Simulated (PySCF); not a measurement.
Gas-phase reaction: SnO + H2 + 2 F2 = SnHF3 + HOF

Method: PySCF energies (xtb for GFN2) plus ideal-gas RRHO corrections (1 bar). † marks an energy on the PBE0/def2-TZVP geometry and frequencies; other levels use their own. MP2 and CCSD(T) freeze the core. All species are closed-shell singlets. B3LYP is the form with VWN-RPA correlation. Sn: scalar-relativistic def2 core potential, no spin-orbit coupling. SnHF3: computed as isolated molecules; such fragments, hydroxides, amides, oligomers or adducts are transient or little studied in the gas. MP2 isn't extrapolated to the basis-set limit; its ΔH°(298 K) is -895.7 kJ in def2-SVP and -894.4 kJ in def2-TZVPP. CCSD(T) isn't extrapolated to the basis-set limit; its ΔH°(298 K) is -862.2 kJ in def2-SVP and -886.2 kJ in def2-TZVPP. The harmonic model lacks anharmonicity and excited electronic states, which grow with temperature; levels with a mode under 35 cm⁻¹ are left out. Warning, large T1 diagnostic: SnO (CCSD(T)/def2-SVP†).

| level | ΔE electronic, kJ | ΔH°(298 K), kJ | ΔS°(298 K), J/K | ΔG°(2500 K), kJ |
|---|---|---|---|---|
| B3LYP/def2-TZVP† | -889 | -871 | -228 | -317 |
| BLYP/def2-TZVP† | -820 | -802 | -228 | -248 |
| CCSD(T)/def2-SVP† | -880 | -862 | -228 | -308 |
| GFN2-xTB | -641 | -625 | -208 | -128 |
| HF/def2-TZVP† | -1050 | -1032 | -228 | -478 |
| M06-2X/def2-TZVP† | -993 | -975 | -228 | -421 |
| MP2/def2-SVP† | -914 | -896 | -228 | -342 |
| PBE0/def2-QZVP† | -943 | -925 | -228 | -371 |
| PBE0/def2-SVP† | -907 | -889 | -228 | -335 |
| PBE0/def2-TZVP | -928 | -910 | -228 | -356 |
ΔH° is lowest at HF/def2-TZVP† and highest at GFN2-xTB. No reference value is set beside these.
